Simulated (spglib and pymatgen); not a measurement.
Simulated powder pattern, Fe Kα, λ = 1.93735 Å (kinematic, ideal powder, no thermal factors, no anomalous dispersion; the 14 strongest lines at most, above 1 %, up to 2θ = 90°):

| 2θ (°) | I/Imax (%) |
|---|---|
| 16.22 | 41 |
| 23.73 | 24 |
| 28.68 | 81 |
| 30.88 | 68 |
| 32.77 | 61 |
| 33.05 | 91 |
| 35.21 | 45 |
| 43.87 | 51 |
| 43.98 | 35 |
| 45.87 | 30 |
| 49.39 | 41 |
| 53.58 | 100 |
| 58.58 | 32 |
| 58.86 | 24 |

Q: Which structure gives this pattern?
(A) Na2GeSe3, P2₁/c (No. 14), a = 7.1128 Å, b = 16.1127 Å, c = 6.0832 Å, α = γ = 90.00°, β = 114.01°
(B) Na2Se2O7, P-1 (No. 2), a = 6.9403 Å, b = 6.9488 Å, c = 7.0458 Å, α = 82.50°, β = 65.27°, γ = 82.05°
(C) Na2Mn2Se3, C2/c (No. 15), a = 15.4852 Å, b = 13.9123 Å, c = 7.2768 Å, α = γ = 90.00°, β = 117.49°
(D) Na2(TaSe2)3, R32, hexagonal axes (No. 155), a = b = 6.0697 Å, c = 45.6413 Å, α = β = 90.00°, γ = 120.00°

A: C, Na2Mn2Se3, C2/c (No. 15), a = 15.4852 Å, b = 13.9123 Å, c = 7.2768 Å, α = γ = 90.00°, β = 117.49°

Other candidates: Na2(TaSe2)3, DFT-relaxed, Materials Project mp-1221424; Na2GeSe3, DFT-relaxed, Materials Project mp-28278; Na2Se2O7, DFT-relaxed, Materials Project mp-1190423.

The structure is the DFT-relaxed one (GGA, GGA+U or r2SCAN) of Materials Project entry mp-29745. Worked out with spglib and pymatgen to 0.01 Å.
